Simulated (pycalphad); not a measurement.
Source of the numbers: pycalphad with the COST 507 light-alloy database (1999); pressure 1 atm. These are 1990s assessments: newer ones move some temperatures and phases. Diffusion is slow at the low end, where real alloys seldom reach equilibrium.

Question: How does the equilibrium phase assembly of Mn-38.85Al (wt.%) change on cooling from 1927 °C to 227 °C?

Answer: 
```tsv
T (°C)	phases above	phases below
1166.8	liquid	hcp + liquid
1160.0	hcp + liquid	AL8MN5_D810 + liquid
1107.0	AL8MN5_D810 + liquid	AL8MN5_D810
```
Changes were sought between steps of 50 K, so a narrower field can be missed.

Database names, with the compositions (at.%) that they take in these runs: AL8MN5_D810: Al 55 Mn 44. The hcp model here describes the intermediate ε phase of Al-Mn.
